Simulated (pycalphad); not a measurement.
Computed with pycalphad from the COST 507 light-alloy database (1999), at 1 atm. The data set is of 1999 and partly superseded. Kinetics are ignored, which matters at the lower temperatures.

**Al-0.8W (at.%): equilibrium cooling sequence**

| T (K) | phases above | phases below |
|---|---|---|
| 1290.4 | liquid | AL4W + liquid |
| 1150 ± 1 | AL4W + liquid | AL5W + liquid |
| 969.5 | AL5W + liquid | AL12W + liquid |
| 933.5 | AL12W + liquid | AL12W + fcc |

Changes were sought between steps of 50 K, so a narrower field can be missed.

Database names, with the compositions (at.%) that they take in these runs: AL4W: Al 80 W 20; AL5W: Al 83 W 17; AL12W: Al 92 W 8.
